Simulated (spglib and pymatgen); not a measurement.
Er6I7 in C2/m

Space group C2/m (No. 12); a = 22.079 Å, b = 3.951 Å, c = 12.472 Å, α = γ = 90.00°, β = 122.33°

```json
[
 {"atom": "Er", "site": "4i", "symmetry": "m", "x": "0.1323", "y": "0.0000", "z": "0.5532"},
 {"atom": "Er", "site": "4i", "symmetry": "m", "x": "0.3123", "y": "0.0000", "z": "0.6241"},
 {"atom": "Er", "site": "4i", "symmetry": "m", "x": "0.2366", "y": "0.0000", "z": "0.1941"},
 {"atom": "I", "site": "4i", "symmetry": "m", "x": "0.1133", "y": "0.5000", "z": "0.0680"},
 {"atom": "I", "site": "4i", "symmetry": "m", "x": "0.1655", "y": "0.0000", "z": "0.8345"},
 {"atom": "I", "site": "4i", "symmetry": "m", "x": "0.0535", "y": "0.0000", "z": "0.2702"},
 {"atom": "I", "site": "2d", "symmetry": "2/m", "x": "0.0000", "y": "0.5000", "z": "0.5000"}
]
```

Question: How many optical modes are there at Γ, of which symmetry, and which show in IR and Raman spectra?

Answer: Point group 2/m, 13 atoms in the primitive cell, 39 modes. Γ = 12Ag + 6Bg + 7Au + 14Bu. Acoustic: Au + 2Bu. IR active: 6Au + 12Bu. Raman active: 12Ag + 6Bg. Silent: none. (Labels as in phonopy's character tables, standard setting.)

The structure is the DFT-relaxed one (GGA, GGA+U or r2SCAN) of Materials Project entry mp-571258. Analysis: spglib and pymatgen, 0.01 Å.
